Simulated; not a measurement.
# Decaying states in the gap of Ba2TeSe, part 2 of 2

A new crystal, Ba2TeSe: structure, gap and complex bands. It is built by putting Te for S, Ba for Sr in the Sr2SeS structure of space group R-3m, with the volume rescaled by atomic radii. The parent structure comes from the Materials Project.

PBEsol DFT, plane waves, PAW files (the session's first sound run).

So far, gap on the k-mesh (eV): step 3 (band edges) 1.51.

The structure was built from a prototype and need not be the compound's stable phase.

## Step 4: Decaying states in the gap (continued)

K parallel (0.5, 0). Re kz of states that move upwards against energy, zero at the highest filled level on the SCF mesh:

```
energy (eV)  channel 1 (Å⁻¹)  channel 2 (Å⁻¹)
      -1.00                -                -
      -0.91          -0.0644                -
      -0.82           4.2e-4                -
      -0.73           0.0482                -
      -0.64           0.0916                -
      -0.55          -0.0627            0.137
      -0.46           0.0372            0.193
      -0.37            0.134                -
      -0.28                -                -
      -0.19                -                -
      -0.01                -                -
       0.08                -                -
       0.17                -                -
       0.26                -                -
       0.35                -                -
       0.44                -                -
       0.53                -                -
       0.62                -                -
       0.71                -                -
       0.80                -                -
       0.89                -                -
       0.98                -                -
       1.07                -                -
       1.16                -                -
       1.25                -                -
       1.34                -                -
       1.43                -                -
       1.52            0.294                -
       1.70           -0.395                -
       1.79           -0.361                -
       1.88           -0.332                -
       1.97           -0.306                -
       2.06           -0.281                -
       2.15           -0.257                -
       2.24           -0.235                -
       2.33           -0.213                -
       2.42           -0.191                -
       2.51           -0.169                -
```

At the listed wavevectors the last open channel is at -0.01 eV and the next at +1.52 eV on the grid. At +0.80 eV, the grid energy nearest the filling level (the middle of the gap on the SCF mesh), the slowest state at the listed wavevectors decays with κ = 0.191 Å⁻¹, its amplitude falling by e over 5.2 Å. Through 1 nm of this crystal that state's transmission falls by exp(−2 × 0.191 Å⁻¹ × 10 Å) = 0.022.

## Step 5: Decay over the two-dimensional zone

The listed points could miss the slowest state, so one energy near mid-gap is solved on a mesh of 8×8.

input.yaml

```yaml
crystal:
  lattice:
    - [4.7605621, 0.0, 0.0]
    - [2.38028105, 4.122767715, 0.0]
    - [2.38028105, 1.374255905, 7.811010153]
  atoms:
    - { symbol: Ba, position: [0.7450220007, 0.7450220007, 0.7649339979] }
    - { symbol: Ba, position: [0.2549779993, 0.2549779993, 0.2350660021] }
    - { symbol: Se, position: [0.0, 0.0, 0.0] }
    - { symbol: Te, position: [0.5, 0.5, 0.5] }
kpoints:
  mp_grid: { grid: [6, 6, 6] }
scf:
  occupations: { method: fixed }
hamiltonian:
  xc: pbesol
output:
  eigenvalues: true
  transmission: { leads: [[0, 0]], kmesh: [8, 8], e_range: [0.76, 0.77], de: 0.05 }
```

Command:

```
$ dft run input.yaml --threads 2 --pin off --max-ram 4096MiB --backend cpu --events-out ev --progress --plain --runs-dir out
```

Run time: 12 s. Hardware: 2 threads of Arm Neoverse V2, shared host; peak memory 0.7 GiB; 23 s of CPU time.

Numbers from this step:

```
least decay constant on the mesh : 0.1887 Å⁻¹
```

Slowest decay constant (1/Å; 0 where a channel is open) over k1 and k2. At 0.7600 eV from the Fermi level.

Values, 8 rows by 8 columns:
```
0.274 0.408 0.408 0.274 0.240 0.300 0.300 0.240
0.424 0.408 0.424 0.300 0.269 0.321 0.269 0.300
0.274 0.274 0.300 0.321 0.249 0.249 0.321 0.300
0.221 0.240 0.269 0.249 0.189 0.249 0.269 0.240
0.274 0.300 0.321 0.249 0.249 0.321 0.300 0.274
0.424 0.300 0.269 0.321 0.269 0.300 0.424 0.408
0.274 0.240 0.300 0.300 0.240 0.274 0.408 0.408
0.221 0.274 0.424 0.274 0.221 0.274 0.424 0.274
```
Columns: k1 (b1) from -0.5 to 0.375; rows upwards: k2 (b2) from -0.5 to 0.375.

The least value on the mesh is 0.189 Å⁻¹ at +0.76 eV. At that energy the listed points give about 0.189 Å⁻¹ by interpolation, so the mesh holds no clearly slower state.

## Step 6: Band edges at another level

This step: PBEsol DFT, plane waves, JTH PAW files.

The edges again with JTH files, at the same atoms.

input.yaml

```yaml
crystal:
  lattice:
    - [2.3802810501, 1.374255905, 7.8110101532]
    - [-2.3802810501, 1.374255905, 7.8110101532]
    - [0.0, -2.7485118101, 7.8110101532]
  atoms:
    - { symbol: Ba, position: [0.2549779993, 0.2549779993, 0.2549779993] }
    - { symbol: Ba, position: [0.7450220007, 0.7450220007, 0.7450220007] }
    - { symbol: Se, position: [0.0, 0.0, 0.0] }
    - { symbol: Te, position: [0.5, 0.5, 0.5] }
kpoints:
  mp_grid: { grid: [6, 6, 6] }
  band_path: { path: [VBM, CBM], npoints: 30 }
scf:
  occupations: { method: fixed }
hamiltonian:
  xc: pbesol
  pseudopotentials: { kind: paw, source: jth }
output:
  eigenvalues: true
```

It took 0.02 s on 2 threads; peak memory 0.037 GiB.

The run ended with an error.

The program's message: “Error: inconsistent input (hamiltonian.pseudopotentials.source, hamiltonian.xc, hamiltonian.pseudopotentials.xc_functional): this build's library has no table of `source: jth` for `kind: paw` and the …”

## Step 7: A repeat with changed settings

This step: PBEsol DFT, plane waves, PAW files; complex bands by layer matching along the plane's normal; changed: kpoints.mp_grid.grid = [5, 5, 5].

This run repeats an earlier one, its twin (the complex run, plane (001)), with one setting changed (kpoints.mp_grid.grid; files written aside). It is meant to test whether the SCF mesh is converged. Where the input is shown as a difference, that is against the step before, not the twin.

input.yaml

```yaml
crystal:
  lattice:
    - [4.7605621, 0.0, 0.0]
    - [2.38028105, 4.122767715, 0.0]
    - [2.38028105, 1.374255905, 7.811010153]
  atoms:
    - { symbol: Ba, position: [0.7450220007, 0.7450220007, 0.7649339979] }
    - { symbol: Ba, position: [0.2549779993, 0.2549779993, 0.2350660021] }
    - { symbol: Se, position: [0.0, 0.0, 0.0] }
    - { symbol: Te, position: [0.5, 0.5, 0.5] }
kpoints:
  mp_grid: { grid: [5, 5, 5] }
scf:
  occupations: { method: fixed }
hamiltonian:
  xc: pbesol
output:
  eigenvalues: true
  transmission:
    leads: [[0, 0]]
    kpoints: [[0.0, 0.0], [0.0, -0.5], [0.5, 0.0]]
    e_range: [-1.0, 2.51]
    de: 0.09
```

The job ended after 26 s (2 threads; peak memory 0.56 GiB; 39 s of CPU time).

This number moved little. The least decay constant is 0.191 Å⁻¹ against 0.191 Å⁻¹ in the twin: no change within 1 %.

The two runs compared:

```
                                                     quantity   this run  sound run  difference
                                             free energy (eV)  -24058.62  -24058.63     0.00161
                                            Fermi energy (eV)     6.6873     6.6861     0.00114
                                       gap on the k-mesh (eV)     1.6129     1.5133      0.0995
level to which the leads are filled (eV from the Fermi level)    0.80644    0.75667      0.0498
       decay constant at the filling level, zone centre (Å⁻¹)    0.19057    0.19059     -2.0e-5
```

The two runs differ clearly in the level to which the leads are filled: 0.806 eV from the Fermi level against 0.757 eV from the Fermi level.

## Step 8: What came out

```yaml
band_gap: 1.51 eV
least_decay_constant_at_mid_gap_normal_to_001: 0.191 Å⁻¹
least_decay_constant_on_a_mesh_normal_to_001: 0.189 Å⁻¹
```

With PBEsol, the slowest decay at the wavevectors tried is κ = 0.191 Å⁻¹, normal to (001). Through such a film the transmission near mid-gap falls as exp(−2κd), a factor of ten every 6.0 Å. A free electron under a barrier of half the gap would need a mass of 0.18 mₑ to decay at this rate. The compound is made up by substitution; its stability against other phases and against distortions of the cell's symmetry was not tested. A semilocal functional narrows gaps, while spin-orbit coupling, left out here, narrows them in compounds of heavy elements, so the error in κ can go either way.

[Logs are printed without paths, hosts, clocks, repeated set-up lines and the standing remarks that a program may print on its own settings, such as how far it seeks lower states.]

[Hosts, paths, dates, database ids (printed as entryN), source tags and the programs' standing remarks are cut or masked in the printed files.]

[New means built here by substitution; the compound itself may be known and measured.]
